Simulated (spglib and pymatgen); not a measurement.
Space group P-3m1 (No. 164); a = 4.470 Å, b = 4.470 Å, c = 7.278 Å, α = 90.00°, β = 90.00°, γ = 120.00°

```json
[
 {"atom": "Eu", "site": "1a", "symmetry": "-3m.", "x": "0.0000", "y": "0.0000", "z": "0.0000"},
 {"atom": "Cd", "site": "2d", "symmetry": "3m.", "x": "0.6667", "y": "0.3333", "z": "0.3652"},
 {"atom": "As", "site": "2d", "symmetry": "3m.", "x": "0.3333", "y": "0.6667", "z": "0.2443"}
]
```

Question: List all atoms of the conventional cell.

Answer: 5 atoms, in fractional coordinates:

| atom | x | y | z |
|---|---|---|---|
| Eu | 0.0000 | 0.0000 | 0.0000 |
| Cd | 0.3333 | 0.6667 | 0.6348 |
| Cd | 0.6667 | 0.3333 | 0.3652 |
| As | 0.3333 | 0.6667 | 0.2443 |
| As | 0.6667 | 0.3333 | 0.7557 |

Structure: Materials Project mp-1070314, relaxed with DFT. Worked out with spglib and pymatgen to 0.01 Å.
